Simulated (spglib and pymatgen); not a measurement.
```cif
data_Ce2Ga6Zn2
_chemical_formula_sum 'Ce2 Zn2 Ga6'
_space_group_name_H-M_alt 'I-4m2'
_space_group_IT_number 119
_space_group_name_Hall 'I -4 -2'
_cell_length_a 4.28276
_cell_length_b 4.28276
_cell_length_c 10.75666
_cell_angle_alpha 90.000
_cell_angle_beta 90.000
_cell_angle_gamma 90.000
loop_
_atom_site_label
_atom_site_type_symbol
_atom_site_symmetry_multiplicity
_atom_site_Wyckoff_symbol
_atom_site_fract_x
_atom_site_fract_y
_atom_site_fract_z
_atom_site_occupancy
Ce1 Ce 2 a 0.00000 0.00000 0.00000 1
Zn1 Zn 2 d 0.50000 0.00000 0.25000 1
Ga1 Ga 4 e 0.00000 0.00000 0.38448 1
Ga2 Ga 2 c 0.00000 0.50000 0.25000 1
```

### Question
Which lines does a powder of this crystal give with Cu Kα radiation (λ = 1.54184 Å)?

### Answer
Simulated powder pattern, Cu Kα, λ = 1.54184 Å (kinematic, ideal powder, no thermal factors, no anomalous dispersion; the 30 strongest lines at most, above 1 %, up to 2θ = 90°):

| 2θ (°) | d (Å) | I/Imax (%) | hkl |
|---|---|---|---|
| 22.34 | 3.979 | 2.2 | (101) |
| 29.50 | 3.028 | 16 | (110) |
| 32.57 | 2.749 | 61 | (103) |
| 33.32 | 2.689 | 5.7 | (004) |
| 33.97 | 2.639 | 100 | (112) |
| 42.20 | 2.141 | 56 | (200) |
| 45.09 | 2.011 | 12 | (114) |
| 47.28 | 1.922 | 31 | (105) |
| 54.30 | 1.689 | 28 | (213) |
| 54.80 | 1.675 | 5.3 | (204) |
| 59.96 | 1.543 | 11 | (116) |
| 61.21 | 1.514 | 18 | (220) |
| 64.42 | 1.446 | 1.2 | (107) |
| 65.22 | 1.431 | 23 | (215) |
| 69.39 | 1.354 | 2.7 | (310) |
| 69.97 | 1.345 | 5.5 | (008) |
| 71.08 | 1.326 | 6.1 | (303) |
| 71.51 | 1.319 | 2.4 | (224) |
| 71.89 | 1.313 | 22 | (312) |
| 77.71 | 1.229 | 1.6 | (118) |
| 79.19 | 1.210 | 3.7 | (314) |
| 80.06 | 1.199 | 1.4 | (217) |
| 80.80 | 1.190 | 6.3 | (305) |
| 85.22 | 1.139 | 13 | (208) |
| 86.27 | 1.128 | 7.5 | (323) |

Coordinates from mp-1226471 of the Materials Project (computed, not measured). Worked out with spglib and pymatgen to 0.01 Å.
